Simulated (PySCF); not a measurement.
Gas-phase reaction: 4 BCl₂ + CCl₄ = 4 BCl₃ + C

Method: PySCF energies (xtb for GFN2) plus ideal-gas RRHO corrections (1 bar). 'Table' is the NASA 1993 thermochemical table (part measured, part estimated). After a fit of one offset per element over all species, the range-separated, M06-2X, PBE0/def2-QZVP and CCSD(T)/def2-TZVPP enthalpies, where run, lie to one side of the table for BCl₂ (+48 kJ/mol): a fault of the table's entry, another state or a shared error of the levels is possible; this was not checked at source. † marks an energy on the PBE0/def2-TZVP geometry and frequencies; other levels use their own. MP2 freezes the core. Open shells (unrestricted): BCl₂ (multiplicity 2), C (multiplicity 3, electronic degeneracy 9); the rest are closed-shell singlets. GFN2 has no spin-polarisation term. Spin-orbit splitting is ignored; it lowers the true energy and changes the entropy of C. For this reaction the table lies outside the span of B3LYP, CCSD(T), M06-2X, MP2, PBE0, r2SCAN, ωB97M-V, ωB97X-V in their largest bases here; which side is off was not settled. MP2 isn't extrapolated to the basis-set limit; its ΔH°(298 K) is -755.9 kJ in def2-SVP and -705.0 kJ in def2-TZVPP. The harmonic model lacks anharmonicity and excited electronic states, which grow with temperature; levels with a mode under 35 cm⁻¹ are left out. The table's entry may be an old estimate for BCl₂ (not checked at source).

| level | ΔH°(298 K), kJ | minus table | ΔG°(800 K), kJ |
|---|---|---|---|
| table | -481.3 | - | -415.8 |
| BLYP/def2-TZVP† | -616.8 | -135.5 | -559.8 |
| GFN2-xTB | -283.4 | 197.9 | -236.1 |
| HF/def2-TZVP† | -721.2 | -239.9 | -664.3 |
| M06-2X/def2-TZVP† | -662.2 | -180.9 | -605.3 |
| MP2/def2-TZVPP† | -705.0 | -223.7 | -648.0 |
| PBE/def2-SVP | -635.8 | -154.5 | -577.6 |
| PBE/def2-TZVP† | -588.2 | -106.9 | -531.2 |
| PBE0/def2-SVP† | -686.2 | -204.9 | -629.2 |
| PBE0/def2-TZVP | -631.2 | -149.9 | -574.2 |
| r2SCAN/def2-TZVP† | -615.3 | -134.0 | -558.3 |
